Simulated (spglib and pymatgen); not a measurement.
**Sr$_{2}$GaSbO$_{6}$: one structure**

Input:

```
Sr2GaSbO6
1.0
    0.00000     3.98872     3.98872
    3.98872     0.00000     3.98872
    3.98872     3.98872     0.00000
Sr Ga Sb O
2 1 1 6
Direct
  0.25000   0.25000   0.25000
  0.75000   0.75000   0.75000
  0.00000   0.00000   0.00000
  0.50000   0.50000   0.50000
  0.74989   0.25011   0.74989
  0.25011   0.74989   0.25011
  0.74989   0.25011   0.25011
  0.25011   0.74989   0.74989
  0.74989   0.74989   0.25011
  0.25011   0.25011   0.74989
```

Task: Reduce this cell to its standard setting and name the space group.

Result: Cubic, point group m-3m, Pearson symbol cF40; the primitive cell holds 10 atoms. Sites, in one of the equivalent choices of origin:

Space group Fm-3m (No. 225); a = 7.9774 Å, b = 7.9774 Å, c = 7.9774 Å, α = 90.00°, β = 90.00°, γ = 90.00°

```
atom  site  symmetry       x       y       z
----  ----  --------  ------  ------  ------
Sr      8c      -43m  0.2500  0.2500  0.2500
Ga      4a      m-3m  0.0000  0.0000  0.0000
Sb      4b      m-3m  0.5000  0.5000  0.5000
O      24e      4m.m  0.0000  0.0000  0.2501
```

Coordinates from mp-6065 of the Materials Project (computed, not measured). (spglib and pymatgen; tolerance 0.01 Å.)
